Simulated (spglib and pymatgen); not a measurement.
```yaml
crystal:
  lattice:
    - [-2.64600, 2.64600, 5.25685]
    - [2.64600, -2.64600, 5.25685]
    - [2.64600, 2.64600, -5.25685]
  atoms:
    - { symbol: Ga, position: [0.50000, 0.50000, 0.00000] }
    - { symbol: Ga, position: [0.25000, 0.75000, 0.50000] }
    - { symbol: Co, position: [0.00000, 0.00000, 0.00000] }
    - { symbol: S, position: [0.11366, 0.62133, 0.98853] }
    - { symbol: S, position: [0.37867, 0.36720, 0.49233] }
    - { symbol: S, position: [0.63280, 0.12513, 0.01147] }
    - { symbol: S, position: [0.87487, 0.88634, 0.50767] }
```

Problem. Give the reciprocal lattice vectors (with 2π) and the volume of the Brillouin zone.

Solution. rows in 1/Å:
```
0.0000  1.1873  0.5976
1.1873  0.0000  0.5976
1.1873  1.1873  0.0000
```

Zone volume 1.685 Å⁻³.

Problem. How many irreducible k-points remain of a Γ-centred 10×10×10 mesh, with time reversal?

Solution. 144 of 1000.

Structure: Materials Project mp-4152, relaxed with DFT. Analysis: spglib and pymatgen, 0.01 Å.
